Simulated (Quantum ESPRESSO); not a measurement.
# Quantum ESPRESSO run on NaSe (P1, 8 atoms in the cell): self-consistent single point

Level of theory: LDA (PZ), GBRV 1.5 ultrasoft (LDA) pseudopotentials (plane waves; Quantum ESPRESSO 7.5).

This input was run:

```fortran
&control
  calculation = 'scf',
  outdir = './tmp',
  pseudo_dir = './',
  tprnfor = .true.,
  tstress = .true.,
/
&system
  ibrav = 0,
  nat = 8,
  ntyp = 2,
  ecutwfc = 40,
  ecutrho = 200,
  occupations = 'smearing',
  smearing = 'fd',
  degauss = 0.000734986,
/
&electrons
  conv_thr = 1.0d-8,
/
ATOMIC_SPECIES
Na    22.9898  na_lda_v1.5.uspp.F.UPF
Se    78.9710  se_lda_v1.uspp.F.UPF
CELL_PARAMETERS angstrom
   4.6485300000     0.0000000000     0.0000000000
  -2.3242650000     4.0257450000     0.0000000000
   0.0000000000     0.0000000000    10.7614500000
ATOMIC_POSITIONS alat
Na   -0.0088055000   -0.0121304176    0.0002662275
Na    0.0200575000    0.0022958333    1.1665697659
Na    0.0142235000    0.5839046279    0.5857006086
Na    0.5020720000    0.3123528410    1.7500386931
Se    0.0167155000    0.5726740107    1.4742408421
Se    0.4976465000    0.2646894017    0.8377833725
Se    0.4928710000    0.2860100808    0.3020386273
Se   -0.0347810000    0.5882806542    1.9859394520
K_POINTS automatic
3 3 2  0 0 0
```

Log, with long lists cut:

```
     G-vector sticks info
     --------------------
     sticks:   dense  smooth     PW     G-vecs:    dense   smooth      PW
     Sum        1069     847    253                65035    46503    7317

     bravais-lattice index     =            0
     lattice parameter (alat)  =       8.7844  a.u.
     unit-cell volume          =    1359.0308 (a.u.)^3
     number of atoms/cell      =            8
     number of atomic types    =            2
     number of electrons       =        60.00
     number of Kohn-Sham states=           36
     kinetic-energy cutoff     =      40.0000  Ry
     charge density cutoff     =     200.0000  Ry
     scf convergence threshold =      1.0E-08
     mixing beta               =       0.7000
     number of iterations used =            8  plain     mixing
     Exchange-correlation= SLA  PZ   NOGX NOGC
                           (   1   1   0   0   0   0   0)

     crystal axes: (cart. coord. in units of alat)
               a(1) = (   1.000000   0.000000   0.000000 )
               a(2) = (  -0.500000   0.866025   0.000000 )
               a(3) = (   0.000000   0.000000   2.315022 )

     reciprocal axes: (cart. coord. in units 2 pi/alat)
               b(1) = (  1.000000  0.577350 -0.000000 )
               b(2) = (  0.000000  1.154701  0.000000 )
               b(3) = (  0.000000 -0.000000  0.431961 )

     ./na_lda_v1.5.uspp.F.UPF
     Pseudo is Ultrasoft, Zval =  9.0
     Using radial grid of  819 points,  5 beta functions with:
     Q(r) pseudized with  8 coefficients,  rinner =    1.250   1.250   1.250
                                                       1.250   1.250

     ./se_lda_v1.uspp.F.UPF
     Pseudo is Ultrasoft + core correction, Zval =  6.0
     Using radial grid of  877 points,  6 beta functions with:
     Q(r) pseudized with  8 coefficients,  rinner =    1.300   1.300   1.300
                                                       1.300   1.300

     atomic species   valence    mass     pseudopotential
     Na                9.00    22.98980     Na( 1.00)
     Se                6.00    78.97100     Se( 1.00)

     No symmetry found

   Cartesian axes

     site n.     atom                  positions (alat units)
         1        Na     tau(   1) = (  -0.0088055  -0.0121304   0.0002662  )
         2        Na     tau(   2) = (   0.0200575   0.0022958   1.1665698  )
         3        Na     tau(   3) = (   0.0142235   0.5839046   0.5857006  )
         4        Na     tau(   4) = (   0.5020720   0.3123528   1.7500387  )
         5        Se     tau(   5) = (   0.0167155   0.5726740   1.4742408  )
         6        Se     tau(   6) = (   0.4976465   0.2646894   0.8377834  )
         7        Se     tau(   7) = (   0.4928710   0.2860101   0.3020386  )
         8        Se     tau(   8) = (  -0.0347810   0.5882807   1.9859395  )

     number of k points=    10  Fermi-Dirac smearing, width (Ry)=  0.0007
                       cart. coord. in units 2pi/alat
        k(    1) = (   0.0000000   0.0000000   0.0000000), wk =   0.1111111
        k(    2) = (   0.0000000   0.0000000  -0.2159807), wk =   0.1111111
        k(    3) = (   0.0000000   0.3849002   0.0000000), wk =   0.2222222
   [... 7 lines left out ...]

     Dense  grid:    65035 G-vectors     FFT dimensions: (  40,  40,  96)

     Smooth grid:    46503 G-vectors     FFT dimensions: (  36,  36,  81)

     Initial potential from superposition of free atoms

     starting charge      59.9777, renormalised to      60.0000

     Self-consistent Calculation

     iteration #  1     ecut=    40.00 Ry     beta= 0.70
     Davidson diagonalization with overlap
     ethr =  1.00E-02,  avg # of iterations =  4.6

     Threshold (ethr) on eigenvalues was too large:
     Diagonalizing with lowered threshold

     Davidson diagonalization with overlap
     ethr =  2.82E-04,  avg # of iterations =  3.7

     total energy              =    -553.69879565 Ry
     estimated scf accuracy    <       0.16017556 Ry

     iteration #  2     ecut=    40.00 Ry     beta= 0.70
     Davidson diagonalization with overlap
     ethr =  2.67E-04,  avg # of iterations =  2.8

     total energy              =    -553.72644233 Ry
     estimated scf accuracy    <       0.02117344 Ry

     iteration #  3     ecut=    40.00 Ry     beta= 0.70
     Davidson diagonalization with overlap
     ethr =  3.53E-05,  avg # of iterations =  6.3

     total energy              =    -553.73143558 Ry
     estimated scf accuracy    <       0.00233705 Ry

   [... 6 blocks of this kind left out ...]

     iteration # 10     ecut=    40.00 Ry     beta= 0.70
     Davidson diagonalization with overlap
     ethr =  3.51E-11,  avg # of iterations =  5.7

     total energy              =    -553.73213297 Ry
     estimated scf accuracy    <       0.00000001 Ry

     iteration # 11     ecut=    40.00 Ry     beta= 0.70
     Davidson diagonalization with overlap
     ethr =  1.88E-11,  avg # of iterations =  2.0

     End of self-consistent calculation

          k = 0.0000 0.0000 0.0000 (  5807 PWs)   bands (ev):

   -47.5543 -47.5112 -47.5056 -47.4764 -20.0774 -20.0717 -20.0616 -20.0204
   -20.0185 -20.0141 -20.0136 -20.0132 -20.0072 -19.9936 -19.9897 -19.9794
   -10.4100  -9.9687  -7.9591  -7.4456  -1.1797   0.2976   1.0546   1.0783
     1.4152   1.4480   2.8279   2.8569   3.2906   3.3850   3.6643   5.2691
     5.5149   5.8026   8.0486   8.8086

          k = 0.0000 0.0000-0.2160 (  5788 PWs)   bands (ev):

   -47.5543 -47.5112 -47.5056 -47.4764 -20.0774 -20.0717 -20.0615 -20.0209
   -20.0185 -20.0138 -20.0133 -20.0131 -20.0072 -19.9936 -19.9897 -19.9795
   -10.3930 -10.0005  -7.7490  -7.6570  -0.6252  -0.4515   1.0858   1.1316
     1.3433   1.3861   3.0227   3.0784   3.1105   3.1857   4.3426   4.5750
     5.9670   6.2247   7.6578   7.6835

   [... 8 blocks of this kind left out ...]

     the Fermi energy is     3.5246 ev

!    total energy              =    -553.73213283 Ry
     estimated scf accuracy    <          6.6E-10 Ry
     smearing contrib. (-TS)   =      -0.00000000 Ry
     internal energy E=F+TS    =    -553.73213283 Ry

     The total energy is F=E-TS. E is the sum of the following terms:
     one-electron contribution =    -324.02965253 Ry
     hartree contribution      =     178.22559809 Ry
     xc contribution           =    -173.10564024 Ry
     ewald contribution        =    -234.82243815 Ry

     convergence has been achieved in  11 iterations

     Forces acting on atoms (cartesian axes, Ry/au):

     atom    1 type  1   force =    -0.00340393    0.00546305    0.00152336
     atom    2 type  1   force =    -0.00293875   -0.00340505   -0.00129261
     atom    3 type  1   force =    -0.00548608   -0.00886892   -0.00291694
     atom    4 type  1   force =    -0.00742472   -0.01024477   -0.00457501
     atom    5 type  2   force =     0.00038602    0.00473181   -0.01947717
     atom    6 type  2   force =     0.00528262    0.00986167   -0.01033203
     atom    7 type  2   force =     0.00268133   -0.00114498    0.01411932
     atom    8 type  2   force =     0.01090350    0.00360720    0.02295108

     Total force =     0.043177     Total SCF correction =     0.000069

          total   stress  (Ry/bohr**3)                   (kbar)     P=      -12.75
  -0.00006588   0.00000310   0.00000471           -9.69        0.46        0.69
   0.00000310  -0.00007338   0.00001585            0.46      -10.80        2.33
   0.00000471   0.00001585  -0.00012081            0.69        2.33      -17.77

   JOB DONE.
```

The run converged in 11 iterations.

The starting cell comes from a database of computed structures (which also holds hypothetical and non-ambient phases and stackings), without a prior relaxation at this level. Its atoms were displaced at random from the sites of space group no. 194.

Cost on one core of a shared machine: roughly 30 s.
